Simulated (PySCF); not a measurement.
Gas-phase reaction: GeF2 + Br2 = GeBr2 + 2 F

Energies from PySCF, thermal terms from the rigid-rotor harmonic-oscillator model, ideal gas at 1 bar. † marks an energy on the PBE0/def2-TZVP geometry and frequencies; other levels use their own. CCSD(T) freezes the core. Open shells (unrestricted): F (multiplicity 2, electronic degeneracy 6); the rest are closed-shell singlets. Spin-orbit splitting is ignored; it lowers the true energy and changes the entropy of F. Br, Ge: all electrons, no relativistic terms. CCSD(T) isn't extrapolated to the basis-set limit; its ΔH°(298 K) is 512.4 kJ in def2-SVP and 557.0 kJ in def2-TZVPP. The harmonic model lacks anharmonicity and excited electronic states, which grow with temperature; levels with a mode under 35 cm⁻¹ are left out. Soft modes under 120 cm⁻¹ make the harmonic entropy rough for GeBr2.

| level | ΔE electronic, kJ | ΔH°(298 K), kJ | ΔS°(298 K), J/K | ΔG°(1200 K), kJ |
|---|---|---|---|---|
| BLYP/def2-TZVP† | 611 | 608 | 124 | 453 |
| CCSD(T)/def2-TZVPP† | 560 | 557 | 124 | 402 |
| PBE/def2-SVP | 610 | 607 | 123 | 453 |
| PBE/def2-TZVP† | 615 | 613 | 124 | 457 |
| PBE0/def2-SVP† | 540 | 537 | 124 | 382 |
| r2SCAN/def2-TZVP† | 571 | 568 | 124 | 413 |
ΔH° is lowest at PBE0/def2-SVP† and highest at PBE/def2-TZVP†. No reference value is set beside these.
